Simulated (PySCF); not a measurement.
Gas-phase reaction: 2 GaF + 6 H ⇌ 2 GaH3 + F2

Method: PySCF energies plus ideal-gas RRHO corrections (1 bar). † marks an energy on the PBE0/def2-TZVP geometry and frequencies. CCSD(T) freezes the core. Open shells (unrestricted): H (multiplicity 2); the rest are closed-shell singlets. B3LYP is the form with VWN-RPA correlation. Ga: all electrons, no relativistic terms. GaH3: computed as isolated molecules; such fragments, hydroxides, amides, oligomers or adducts are transient or little studied in the gas. CCSD(T) isn't extrapolated to the basis-set limit.

CCSD(T)/def2-SVP† gives ΔH°(298 K) = -535 kJ.

Task: What do LDA/def2-TZVP†, M06-2X/def2-TZVP†, B3LYP/def2-TZVP† give?

Result: LDA/def2-TZVP†: -677 kJ; M06-2X/def2-TZVP†: -506 kJ; B3LYP/def2-TZVP†: -548 kJ. For scale, ΔH°(298 K) is -535 kJ at this level, -557 kJ at ωB97M-V/def2-TZVP†, and runs from -677 to -233 kJ over the 20 levels computed.
